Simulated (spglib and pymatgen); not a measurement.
This cell was written in a non-standard basis with a shifted origin.

```xyz
4
Lattice="-2.6595 -0.4056 1.7623 -4.6484 8.6990 -5.0127 3.1057 -9.8253 2.4253" Properties=species:S:1:pos:R:3 pbc="T T T"
In    -0.0461    -4.9052     0.7018
In    -1.6966     0.3163    -0.5871
In    -4.5253     1.8522    -1.5678
Tl    -6.0782     6.7649    -2.7805
```

**Question.** What is the symmetry of this crystal? Give space group, standard cell and sites.

**Answer.** Tetragonal, point group 4/mmm, Pearson symbol tP4; the primitive cell holds 4 atoms. Sites, in one of the equivalent choices of origin:

Space group P4/mmm (No. 123); a = 3.216 Å, b = 3.216 Å, c = 10.586 Å, α = 90.00°, β = 90.00°, γ = 90.00°

```csv
atom,site,symmetry,x,y,z
Tl,1a,4/mmm,0.0000,0.0000,0.0000
In,2h,4mm,0.5000,0.5000,0.2657
In,1b,4/mmm,0.0000,0.0000,0.5000
```

The structure is the DFT-relaxed one (GGA, GGA+U or r2SCAN) of Materials Project entry mp-1216611. Analysis: spglib and pymatgen, 0.01 Å.
